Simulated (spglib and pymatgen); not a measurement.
```cif
data_Ce6Sb10Zr2
_chemical_formula_sum 'Ce6 Zr2 Sb10'
_space_group_name_H-M_alt 'P63/mcm'
_space_group_IT_number 193
_space_group_name_Hall '-P 6c 2'
_cell_length_a 9.54150
_cell_length_b 9.54150
_cell_length_c 6.37285
_cell_angle_alpha 90.000
_cell_angle_beta 90.000
_cell_angle_gamma 120.000
loop_
_atom_site_label
_atom_site_type_symbol
_atom_site_symmetry_multiplicity
_atom_site_Wyckoff_symbol
_atom_site_fract_x
_atom_site_fract_y
_atom_site_fract_z
_atom_site_occupancy
Ce1 Ce 6 g 0.38409 0.38409 0.25000 1
Zr1 Zr 2 b 0.00000 0.00000 0.00000 1
Sb1 Sb 6 g 0.26157 0.26157 0.75000 1
Sb2 Sb 4 d 0.33333 0.66667 0.00000 1
```

**Question.** Do the factor-group analysis of the Γ-point phonons.

**Answer.** Point group 6/mmm, 18 atoms in the primitive cell, 54 modes. Γ = 2A1g + 3A2g + B1g + 2B2g + 3E1g + 5E2g + 4A2u + 4B1u + 2B2u + 6E1u + 4E2u. Acoustic: A2u + E1u. IR active: 3A2u + 5E1u. Raman active: 2A1g + 3E1g + 5E2g. Silent: 3A2g + B1g + 2B2g + 4B1u + 2B2u + 4E2u. (Labels as in phonopy's character tables, standard setting.)

Structure: Materials Project mp-1213800, relaxed with DFT. (spglib and pymatgen; tolerance 0.01 Å.)
